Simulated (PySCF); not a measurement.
Gas-phase reaction: 2 GeH3Cl + 6 SiH2Cl = 2 H3SiGeH3 + Cl2 + 2 H3SiSiCl3

Computed with PySCF (xtb for GFN2) and rigid-rotor harmonic-oscillator thermochemistry at 1 bar. † marks an energy on the PBE0/def2-TZVP geometry and frequencies; other levels use their own. MP2 freezes the core. 6-31G* has spherical d functions here. Open shells (unrestricted): SiH2Cl (multiplicity 2); the rest are closed-shell singlets. GFN2 has no spin-polarisation term. Ge: all electrons, no relativistic terms. SiH2Cl, H3SiSiCl3: computed as isolated molecules; such fragments, hydroxides, amides, oligomers or adducts are transient or little studied in the gas. MP2 isn't extrapolated to the basis-set limit; its ΔH°(298 K) is -642.7 kJ in def2-SVP and -689.5 kJ in def2-TZVPP. The harmonic model lacks anharmonicity and excited electronic states, which grow with temperature; levels with a mode under 35 cm⁻¹ are left out. Internal rotation in H3SiGeH3, H3SiSiCl3 is treated as a harmonic vibration of one conformer, which makes the entropy rough.

ΔH° and ΔS° at 298 K: BLYP/def2-TZVP† -598 kJ, -540 J/K; GFN2-xTB -576 kJ, -493 J/K; HF/6-31G* -378 kJ, -555 J/K; HF/def2-TZVP† -370 kJ, -540 J/K; MP2/def2-SVP† -643 kJ, -540 J/K.

**Question.** With the heat capacities included, give log10 K (1 bar) at 600, 1200, 1600, 1800, 2500 K from BLYP/def2-TZVP†, GFN2-xTB, HF/6-31G*, HF/def2-TZVP†, MP2/def2-SVP†.

**Answer.** 
| T (K) | BLYP/def2-TZVP† | GFN2-xTB | HF/6-31G* | HF/def2-TZVP† | MP2/def2-SVP† |
|---|---|---|---|---|---|
| 600 | 24.3 | 24.8 | 4.3 | 4.5 | 28.2 |
| 1200 | -0.6 | 0.7 | -11.0 | -10.5 | 1.3 |
| 1600 | -6.5 | -5.0 | -14.6 | -14.0 | -5.1 |
| 1800 | -8.4 | -6.8 | -15.7 | -15.1 | -7.1 |
| 2500 | -12.6 | -10.7 | -18.0 | -17.3 | -11.6 |
